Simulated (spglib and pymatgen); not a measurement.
**BaBPd4 structure problem**

Space group Pnma (No. 62); a = 6.2578 Å, b = 5.7078 Å, c = 12.1482 Å, α = β = γ = 90.00°

```
atom  site  symmetry       x       y       z
----  ----  --------  ------  ------  ------
Ba      4c       .m.  0.1855  0.2500  0.3358
B       4c       .m.  0.0992  0.2500  0.9485
Pd      4c       .m.  0.1105  0.2500  0.7682
Pd      4c       .m.  0.0635  0.7500  0.4409
Pd      8d         1  0.1653  0.5060  0.0816
```

Which reflections appear in the electron diffraction pattern down [011]?

one of each Friedel pair, out to 0.62 1/Å (kinematic intensities, thin crystal, no double diffraction; above 0.5 % of the strongest):

| hkl | g (1/Å) | d (Å) | I (%) |
|---|---|---|---|
| 1 1 -1 | 0.251 | 3.984 | 0.6 |
| 1 -1 1 | 0.251 | 3.984 | 0.6 |
| 200 | 0.320 | 3.129 | 14 |
| 2 1 -1 | 0.374 | 2.676 | 19 |
| 2 -1 1 | 0.374 | 2.676 | 19 |
| 0 2 -2 | 0.387 | 2.583 | 34 |
| 1 2 -2 | 0.419 | 2.388 | 100 |
| 1 -2 2 | 0.419 | 2.388 | 100 |
| 2 2 -2 | 0.502 | 1.992 | 15 |
| 2 -2 2 | 0.502 | 1.992 | 15 |
| 3 1 -1 | 0.517 | 1.934 | 16 |
| 3 -1 1 | 0.517 | 1.934 | 16 |
| 1 3 -3 | 0.602 | 1.660 | 8.1 |
| 1 -3 3 | 0.602 | 1.660 | 8.1 |
| 3 2 -2 | 0.616 | 1.623 | 2.3 |
| 3 -2 2 | 0.616 | 1.623 | 2.3 |

The structure is the DFT-relaxed one (GGA, GGA+U or r2SCAN) of Materials Project entry mp-1191182. By spglib and pymatgen, symprec 0.01 Å.
